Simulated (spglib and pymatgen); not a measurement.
Simulated powder pattern, Cu Kα1, λ = 1.54056 Å (kinematic, ideal powder, no thermal factors, no anomalous dispersion; the 14 strongest lines at most, above 1 %, up to 2θ = 90°):

| 2θ (°) | I/Imax (%) |
|---|---|
| 17.98 | 19 |
| 27.52 | 72 |
| 27.53 | 24 |
| 28.82 | 31 |
| 33.33 | 100 |
| 40.06 | 17 |
| 40.07 | 17 |
| 44.62 | 18 |
| 44.64 | 18 |
| 47.85 | 17 |
| 47.86 | 17 |
| 53.06 | 22 |
| 56.09 | 22 |
| 56.82 | 13 |

Which structure gives this pattern?
(A) HoAgS2, P2₁ (No. 4), a = 7.5960 Å, b = 7.5983 Å, c = 12.3808 Å, α = γ = 90.00°, β = 90.02°
(B) Ti3AgS6, R-3, hexagonal axes (No. 148), a = b = 5.9483 Å, c = 19.1468 Å, α = β = 90.00°, γ = 120.00°
(C) Ho4MnS7, Cm (No. 8), a = 12.4792 Å, b = 3.7761 Å, c = 11.4112 Å, α = γ = 90.00°, β = 105.01°
(D) Ho2ZrS5, Pnma (No. 62), a = 11.5582 Å, b = 7.7078 Å, c = 7.2365 Å, α = β = γ = 90.00°

A, HoAgS2, P2₁ (No. 4), a = 7.5960 Å, b = 7.5983 Å, c = 12.3808 Å, α = γ = 90.00°, β = 90.02°

Other candidates: Ti3AgS6, DFT-relaxed, Materials Project mp-1217143; Ho2ZrS5, DFT-relaxed, Materials Project mp-1199431; Ho4MnS7, DFT-relaxed, Materials Project mp-1223970.

The structure is the DFT-relaxed one (GGA, GGA+U or r2SCAN) of Materials Project entry mp-1199297. By spglib and pymatgen, symprec 0.01 Å.
